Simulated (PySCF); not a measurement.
Gas-phase reaction: (CH3)3N + 4 CH = HCN + 2 C3H6 (cyclic)

Computed with PySCF and rigid-rotor harmonic-oscillator thermochemistry at 1 bar. † marks an energy on the PBE0/def2-TZVP geometry and frequencies; other levels use their own. 6-31G* has spherical d functions here. Open shells (unrestricted): CH (multiplicity 2); the rest are closed-shell singlets. Spin-orbit splitting is ignored; it lowers the true energy and changes the entropy of CH. B3LYP is the form with VWN-RPA correlation. Warning, spin contamination: CH (M06-2X/def2-TZVP†, PBE0/def2-SVP†, ωB97M-V/def2-TZVP†).

PBE0/def2-SVP† gives ΔH°(298 K) = -2210 kJ.

Task: What do ωB97M-V/def2-TZVP†, B3LYP/6-31G*, M06-2X/def2-TZVP† give?

Result: ωB97M-V/def2-TZVP†: -2127 kJ; B3LYP/6-31G*: -2096 kJ; M06-2X/def2-TZVP†: -2153 kJ. For scale, ΔH°(298 K) is -2210 kJ at this level, -2127 kJ at ωB97M-V/def2-TZVP†, and runs from -2476 to -2079 kJ over the 14 levels computed.
